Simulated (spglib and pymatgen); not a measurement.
## La₃Ni₂Sn₇ in Cmmm

```cif
data_La6Ni4Sn14
_chemical_formula_sum 'La6 Ni4 Sn14'
_space_group_name_H-M_alt 'Cmmm'
_space_group_IT_number 65
_space_group_name_Hall '-C 2 2'
_cell_length_a 4.62295
_cell_length_b 27.77078
_cell_length_c 4.63304
_cell_angle_alpha 90.000
_cell_angle_beta 90.000
_cell_angle_gamma 90.000
loop_
_atom_site_label
_atom_site_type_symbol
_atom_site_symmetry_multiplicity
_atom_site_Wyckoff_symbol
_atom_site_fract_x
_atom_site_fract_y
_atom_site_fract_z
_atom_site_occupancy
La1 La 4 i 0.00000 0.18439 0.00000 1
La2 La 2 c 0.00000 0.50000 0.50000 1
Ni1 Ni 4 j 0.50000 0.12784 0.50000 1
Sn1 Sn 4 j 0.50000 0.41003 0.50000 1
Sn2 Sn 4 j 0.50000 0.21830 0.50000 1
Sn3 Sn 2 a 0.00000 0.00000 0.00000 1
Sn4 Sn 4 i 0.00000 0.41020 0.00000 1
```

Problem. Describe the stacking of atomic layers parallel to (110) and the surface mesh of an ideal cut.

Solution. Surface mesh 4.633 Å × 14.076 Å, angle 90.0°, area 65.22 Å². The stacking repeats (up to a lateral shift) every 4.560 Å. Layers (atoms within 0.1 Å grouped), per mesh:

```json
[
 {"layer": "1", "height (Å)": "0.00", "atoms": "La", "gap to next (Å)": "0.43"},
 {"layer": "2", "height (Å)": "0.43", "atoms": "Sn", "gap to next (Å)": "0.41"},
 {"layer": "3", "height (Å)": "0.84", "atoms": "Sn", "gap to next (Å)": "0.41"},
 {"layer": "4", "height (Å)": "1.25", "atoms": "Sn", "gap to next (Å)": "0.43"},
 {"layer": "5", "height (Å)": "1.68", "atoms": "La", "gap to next (Å)": "0.44"},
 {"layer": "6", "height (Å)": "2.13", "atoms": "Sn", "gap to next (Å)": "0.41"},
 {"layer": "7", "height (Å)": "2.54", "atoms": "Ni", "gap to next (Å)": "0.17"},
 {"layer": "8", "height (Å)": "2.71", "atoms": "Sn", "gap to next (Å)": "0.41"},
 {"layer": "9", "height (Å)": "3.12", "atoms": "La", "gap to next (Å)": "0.41"},
 {"layer": "10", "height (Å)": "3.53", "atoms": "Sn", "gap to next (Å)": "0.17"},
 {"layer": "11", "height (Å)": "3.70", "atoms": "Ni", "gap to next (Å)": "0.41"},
 {"layer": "12", "height (Å)": "4.12", "atoms": "Sn", "gap to next (Å)": "0.44"}
]
```

The structure is the DFT-relaxed one (GGA, GGA+U or r2SCAN) of Materials Project entry mp-13093. By spglib and pymatgen, symprec 0.01 Å.
